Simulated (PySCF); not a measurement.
Gas-phase reaction: 6 GeH₃Cl ⇌ 3 GeH₂Cl₂ + 4 H + Ge₃H₈

Method: PySCF energies plus ideal-gas RRHO corrections (1 bar). † marks an energy on the PBE0/def2-TZVP geometry and frequencies; other levels use their own. Open shells (unrestricted): H (multiplicity 2); the rest are closed-shell singlets. B3LYP is the form with VWN-RPA correlation. Ge: all electrons, no relativistic terms. The harmonic model lacks anharmonicity and excited electronic states, which grow with temperature; levels with a mode under 35 cm⁻¹ are left out. Internal rotation in Ge₃H₈ is treated as a harmonic vibration of one conformer, which makes the entropy rough.

| level | ΔE electronic, kJ | ΔH°(298 K), kJ | ΔS°(298 K), J/K | ΔG°(1000 K), kJ |
|---|---|---|---|---|
| B3LYP/def2-TZVP† | 902 | 847 | 165 | 648 |
| BLYP/def2-TZVP† | 888 | 833 | 165 | 633 |
| PBE/def2-TZVP† | 829 | 774 | 165 | 575 |
| PBE0/def2-TZVP | 839 | 783 | 165 | 584 |
| LDA/def2-TZVP† | 893 | 838 | 165 | 638 |
| ωB97M-V/def2-TZVP† | 873 | 818 | 165 | 618 |
ΔH° is lowest at PBE/def2-TZVP† and highest at B3LYP/def2-TZVP†. No reference value is set beside these.
